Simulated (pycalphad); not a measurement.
Source of the numbers: pycalphad with the COST 507 light-alloy database (1999); pressure 1 atm. The database dates from 1999; later assessments differ in places, in temperatures and in the compounds included. Diffusion is slow at the low end, where real alloys seldom reach equilibrium.

Problem. How does the equilibrium phase assembly of Al-11.4Cu (at.%) change on cooling from 1100 K to 400 K?

Solution. 
```json
[
 {"T (K)": "864.2", "phases above": "LIQUID", "phases below": "FCC_A1 + LIQUID"},
 {"T (K)": "820.8", "phases above": "FCC_A1 + LIQUID", "phases below": "ALCU_THETA + FCC_A1"}
]
```
Changes were sought between steps of 25 K, so a narrower field can be missed.

Database names, with the compositions (at.%) that they take in these runs: ALCU_THETA: Al 67 Cu 32. FCC_A1 is fcc.
